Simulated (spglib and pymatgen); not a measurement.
Space group I422 (No. 97); a = 8.3399 Å, b = 8.3399 Å, c = 6.7507 Å, α = 90.00°, β = 90.00°, γ = 90.00°

```
atom  site  symmetry       x       y       z
----  ----  --------  ------  ------  ------
Sr      2a       422  0.0000  0.0000  0.0000
Ga      4c      222.  0.0000  0.5000  0.0000
Te      8j       ..2  0.3277  0.1723  0.2500
```

Problem. Expand the sites to the full conventional cell.

Solution. 14 atoms, in fractional coordinates:

| atom | x | y | z |
|---|---|---|---|
| Sr | 0.0000 | 0.0000 | 0.0000 |
| Sr | 0.5000 | 0.5000 | 0.5000 |
| Ga | 0.0000 | 0.5000 | 0.0000 |
| Ga | 0.0000 | 0.5000 | 0.5000 |
| Ga | 0.5000 | 0.0000 | 0.0000 |
| Ga | 0.5000 | 0.0000 | 0.5000 |
| Te | 0.1723 | 0.3277 | 0.7500 |
| Te | 0.1723 | 0.6723 | 0.2500 |
| Te | 0.3277 | 0.1723 | 0.2500 |
| Te | 0.3277 | 0.8277 | 0.7500 |
| Te | 0.6723 | 0.1723 | 0.7500 |
| Te | 0.6723 | 0.8277 | 0.2500 |
| Te | 0.8277 | 0.3277 | 0.2500 |
| Te | 0.8277 | 0.6723 | 0.7500 |

Coordinates from mp-33880 of the Materials Project (computed, not measured). Analysis: spglib and pymatgen, 0.01 Å.
